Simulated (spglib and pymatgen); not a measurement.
A powder of FeSb is hexagonal.

Simulated powder pattern, Ag Kα, λ = 0.560885 Å (kinematic, ideal powder, no thermal factors, no anomalous dispersion; the 18 strongest lines at most, above 1 %, up to 2θ = 30°):

```csv
2θ (°),I/Imax (%)
11.26,100
12.83,4.1
15.84,52
16.06,57
19.66,22
20.61,7.2
21.44,17
22.63,18
25.49,20
25.83,4.5
26.90,8.4
27.88,18
28.01,10
```

**Question.** Index the lines and give the lattice centring and cell parameters.

**Answer.** Centring P, a = b = 4.015 Å, c = 5.020 Å, α = β = 90.00°, γ = 120.00°. Lines: 11.26° (1 0 -1 1), 12.83° (0002), 15.84° (1 0 -1 2), 16.06° (1 1 -2 0), 19.66° (2 0 -2 1), 20.61° (1 1 -2 2), 21.44° (1 0 -1 3), 22.63° (2 0 -2 2), 25.49° (2 1 -3 1), 25.83° (0004), 26.90° (2 0 -2 3), 27.88° (2 1 -3 2), 28.01° (3 0 -3 0). The structure behind the pattern has space group P6₃/mmc (No. 194); the lines alone need not fix it.

Structure: Materials Project mp-2619, relaxed with DFT. By spglib and pymatgen, symprec 0.01 Å.
